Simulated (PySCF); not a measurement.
Gas-phase reaction: Ga2F6 + 4 Cl + 2 NH2 → 2 GaCl2NH2 + 3 F2

Computed with PySCF and rigid-rotor harmonic-oscillator thermochemistry at 1 bar. † marks an energy on the PBE0/def2-TZVP geometry and frequencies; other levels use their own. 6-31G* has spherical d functions here. Open shells (unrestricted): Cl (multiplicity 2, electronic degeneracy 6), NH2 (multiplicity 2); the rest are closed-shell singlets. Spin-orbit splitting is ignored; it lowers the true energy and changes the entropy of Cl. Ga: all electrons, no relativistic terms. Ga2F6, GaCl2NH2: computed as isolated molecules; such fragments, hydroxides, amides, oligomers or adducts are transient or little studied in the gas. The harmonic model lacks anharmonicity and excited electronic states, which grow with temperature; levels with a mode under 35 cm⁻¹ are left out. Soft modes under 120 cm⁻¹ make the harmonic entropy rough for Ga2F6, GaCl2NH2. Warning, point group unlike the PBE0 one: GaCl2NH2 (PBE/def2-SVP).

```csv
level,"ΔE electronic, kJ","ΔH°(298 K), kJ","ΔS°(298 K), J/K","ΔG°(600 K), kJ"
HF/6-31G*,1032,1051,-204,1176
M06-2X/def2-TZVP†,436,454,-188,569
PBE/def2-SVP,247,264,-195,383
r2SCAN/def2-TZVP†,385,403,-188,518
ωB97X-V/def2-TZVP†,370,388,-188,504
```
ΔH° is lowest at PBE/def2-SVP and highest at HF/6-31G*. No reference value is set beside these.
